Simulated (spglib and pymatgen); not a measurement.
K$_{2}$SiAs$_{2}$ structure problem

Space group Ibam (No. 72); a = 7.009 Å, b = 13.320 Å, c = 6.360 Å, α = β = γ = 90.00°

| atom | site | symmetry | x | y | z |
|---|---|---|---|---|---|
| K | 8j | ..m | 0.1644 | 0.1434 | 0.0000 |
| Si | 4b | 222 | 0.0000 | 0.5000 | 0.2500 |
| As | 8j | ..m | 0.1663 | 0.3996 | 0.0000 |

Question: List the strongest reflections for Cu Kα1 radiation (λ = 1.54056 Å).

Answer: Simulated powder pattern, Cu Kα1, λ = 1.54056 Å (kinematic, ideal powder, no thermal factors, no anomalous dispersion; the 30 strongest lines at most, above 1 %, up to 2θ = 90°):

```
2θ (°)  d (Å)  I/Imax (%)    hkl
------  -----  ----------  -----
13.28   6.660          33  (020)
14.27   6.203          72  (110)
23.11   3.846          34  (121)
23.70   3.751         9.5  (130)
25.39   3.504          15  (200)
26.75   3.330          53  (040)
28.04   3.180          69  (002)
29.85   2.991         100  (211)
32.91   2.719          49  (141)
35.53   2.525          84  (231)
37.22   2.414          23  (240)
38.18   2.355          28  (202)
39.14   2.300          66  (042)
45.02   2.012         8.1  (251)
46.27   1.961          15  (152)
48.81   1.864          15  (312)
50.75   1.797          21  (213)
52.02   1.757          16  (350)
52.78   1.733          12  (143)
54.61   1.679          23  (233)
54.73   1.676          16  (411)
56.88   1.617          14  (271)
57.95   1.590          13  (004)
58.40   1.579          18  (431)
58.77   1.570          24  (181)
60.13   1.538         8.9  (352)
73.18   1.292         9.2  (433)
73.51   1.287          12  (183)
81.60   1.179         8.4  (354)
82.90   1.164         8.6  (392)
```

Structure: Materials Project mp-6984, relaxed with DFT. Analysis: spglib and pymatgen, 0.01 Å.
